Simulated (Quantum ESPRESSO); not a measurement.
# Habitual settings against a tight run: BeNi3 (P1, 4 atoms in the cell)

Self-consistent single point.

```
BeNi3
1.0
    3.41894     0.00000     0.00000
    0.00000     3.41894     0.00000
    0.00000     0.00000     3.41894
Be Ni
1 3
Direct
  0.99138   0.00381   0.00365
  0.00656   0.50479   0.50094
  0.50292   0.99792   0.49772
  0.49915   0.49349   0.99769
```
Moments meant for the start (each program seeds them in its own way; μB, in the order of the atoms Be Ni Ni Ni): 0.0 2.0 2.0 2.0.

Method: PBEsol, PSlibrary ultrasoft (PBE) pseudopotentials (plane waves; Quantum ESPRESSO).

Base settings: ecutwfc = 50 Ry; ecutrho = 300 Ry; occupations = smearing; smearing = fd; degauss = 0.0073499 Ry; nspin = 2; input_dft = pbesol; potentials = {Be: Be.pbe-n-rrkjus_psl.1.0.0.UPF, Ni: Ni.pbe-n-rrkjus_psl.1.0.0.UPF}; K_POINTS = automatic 6 6 6 0 0 0; conv_thr = 1e-10 Ry; mixing_beta = 0.3.

Tight run (finer mesh or higher cutoff; not a proven limit): ecutwfc: 50 Ry → 70 Ry; ecutrho: 300 Ry → 420 Ry; conv_thr: 1e-10 Ry → 7.3e-11 Ry; K_POINTS: automatic 6 6 6 0 0 0 → automatic 9 9 9 0 0 0. It gave Fermi level (on the code's own zero) 12.47 eV; pressure -5.51 GPa; largest force (vector length) 0.297 eV/Å; size of the cell's spin moment 0.00 μB.

Quick runs, as changes from the base:
- A: the base itself
- B: ecutwfc: 50 Ry → 35 Ry; ecutrho: 300 Ry → 210 Ry; conv_thr: 1e-10 Ry → 7.3e-06 Ry; K_POINTS: automatic 6 6 6 0 0 0 → automatic 8 8 8 1 1 1
- C: ecutwfc: 50 Ry → 40 Ry; ecutrho: 300 Ry → 240 Ry; smearing: fd → gauss; degauss: 0.0073499 Ry → 0.019992 Ry; conv_thr: 1e-10 Ry → 7.3e-05 Ry; K_POINTS: automatic 6 6 6 0 0 0 → automatic 2 2 2 1 1 1

Energies are extrapolated to zero smearing width, which holds to low order in the width alone (under cold and Methfessel-Paxton smearing the free energy itself is taken).

Dashes: time of C, under 30 s.

The count of work is k-points × plane waves × bands × iterations; it is no time. Core times come from one kind of shared machine and are given to one figure; runs under 30 s give none.

The starting cell comes from a database of computed structures (which also holds hypothetical and non-ambient phases and stackings), without a prior relaxation at this level. Its atoms were displaced at random from the sites of space group no. 221. The moments shrank to a small part of their start, a low-spin state that need not be the lowest. In the base run, with a pressure of about -7 GPa the cell is away from its equilibrium volume at this level.

| run | energy less tight (meV/atom) | largest miss in a force vector (eV/Å) | size of the net moment less tight (μB/atom) | count of work / tight | core time / tight (rough) |
|---|---|---|---|---|---|
| A | 3.9 | 0.004 | 0.06 | 0.16 | 0.1 |
| B | 51.6 | 0.005 | 0.13 | 0.11 | 0.08 |
| C | -20.3 | 0.057 | 0.00 | 0.0018 | – |

Among the runs at the tight run's level, the energy misses run from 3.9 to 51.6 meV/atom.

Left out of this page: 2 runs of the series outside the window shown, repeating another row's setting, or not comparable; 1 run of the series unsound by tests on forces, stress, charge or solver warnings.
